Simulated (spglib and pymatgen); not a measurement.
# Zr₅AlSb₃ in P6₃/mcm

Space group P6₃/mcm (No. 193); a = b = 8.6981 Å, c = 5.8403 Å, α = β = 90.00°, γ = 120.00°

| atom | site | symmetry | x | y | z |
|---|---|---|---|---|---|
| Zr | 6g | m2m | 0.2712 | 0.2712 | 0.2500 |
| Zr | 4d | 3.2 | 0.3333 | 0.6667 | 0.0000 |
| Al | 2b | -3.m | 0.0000 | 0.0000 | 0.0000 |
| Sb | 6g | m2m | 0.6131 | 0.6131 | 0.2500 |

Q: Expand the sites to the full conventional cell.

A: 18 atoms, in fractional coordinates:

| atom | x | y | z |
|---|---|---|---|
| Zr | 0.0000 | 0.2712 | 0.7500 |
| Zr | 0.0000 | 0.7288 | 0.2500 |
| Zr | 0.2712 | 0.0000 | 0.7500 |
| Zr | 0.2712 | 0.2712 | 0.2500 |
| Zr | 0.7288 | 0.0000 | 0.2500 |
| Zr | 0.7288 | 0.7288 | 0.7500 |
| Zr | 0.3333 | 0.6667 | 0.0000 |
| Zr | 0.3333 | 0.6667 | 0.5000 |
| Zr | 0.6667 | 0.3333 | 0.0000 |
| Zr | 0.6667 | 0.3333 | 0.5000 |
| Al | 0.0000 | 0.0000 | 0.0000 |
| Al | 0.0000 | 0.0000 | 0.5000 |
| Sb | 0.0000 | 0.3869 | 0.2500 |
| Sb | 0.0000 | 0.6131 | 0.7500 |
| Sb | 0.3869 | 0.0000 | 0.2500 |
| Sb | 0.3869 | 0.3869 | 0.7500 |
| Sb | 0.6131 | 0.0000 | 0.7500 |
| Sb | 0.6131 | 0.6131 | 0.2500 |

Structure: Materials Project mp-1106245, relaxed with DFT. (spglib and pymatgen; tolerance 0.01 Å.)
